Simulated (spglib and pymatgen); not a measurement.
# Ti$_{3}$Zn$_{3}$N: a form to analyse

```cif
data_N16Ti48Zn48
_chemical_formula_sum 'Ti48 Zn48 N16'
_space_group_name_H-M_alt 'Fd-3m :1'
_space_group_IT_number 227
_space_group_name_Hall 'F 4d 2 3 -1d'
_cell_length_a 11.41534
_cell_length_b 11.41534
_cell_length_c 11.41534
_cell_angle_alpha 90.000
_cell_angle_beta 90.000
_cell_angle_gamma 90.000
loop_
_atom_site_label
_atom_site_type_symbol
_atom_site_symmetry_multiplicity
_atom_site_Wyckoff_symbol
_atom_site_fract_x
_atom_site_fract_y
_atom_site_fract_z
_atom_site_occupancy
Ti1 Ti 48 f 0.00000 0.00000 0.18024 1
Zn1 Zn 16 d 0.62500 0.62500 0.62500 1
Zn2 Zn 32 e 0.41583 0.41583 0.41583 1
N1 N 16 c 0.12500 0.12500 0.12500 1
```

### Question
Which lines does a powder of this crystal give with neutron radiation (λ = 1.5401 Å)?

### Answer
Simulated powder pattern, neutron, λ = 1.5401 Å (kinematic, ideal powder, no thermal factors, coherent scattering alone; the 30 strongest lines at most, above 1 %, up to 2θ = 90°):

| 2θ (°) | I/Imax (%) | hkl |
|---|---|---|
| 13.42 | 27 | (111) |
| 22.00 | 7.3 | (220) |
| 25.86 | 9.5 | (311) |
| 27.03 | 14 | (222) |
| 31.31 | 100 | (400) |
| 34.20 | 42 | (331) |
| 38.59 | 4.8 | (422) |
| 44.87 | 36 | (440) |
| 47.75 | 13 | (442) |
| 50.51 | 22 | (620) |
| 52.51 | 4.8 | (533) |
| 53.16 | 46 | (622) |
| 55.73 | 14 | (444) |
| 57.60 | 18 | (551)+(711) |
| 60.64 | 2.5 | (642) |
| 62.42 | 6.6 | (553)+(731) |
| 65.32 | 1.4 | (800) |
| 67.03 | 18 | (733) |
| 69.83 | 5.9 | (822)+(660) |
| 71.49 | 21 | (751)+(555) |
| 72.04 | 31 | (662) |
| 74.22 | 19 | (840) |
| 76.38 | 14 | (842) |
| 78.52 | 16 | (664) |
| 80.11 | 6.7 | (931) |
| 82.74 | 38 | (844) |
| 84.32 | 2.9 | (755)+(771) |
| 86.93 | 5.6 | (862)+(10 2 0) |
| 88.50 | 5.1 | (951)+(773) |
| 89.02 | 62 | (10 2 2)+(666) |

Structure: Materials Project mp-697075, relaxed with DFT. Analysis: spglib and pymatgen, 0.01 Å.
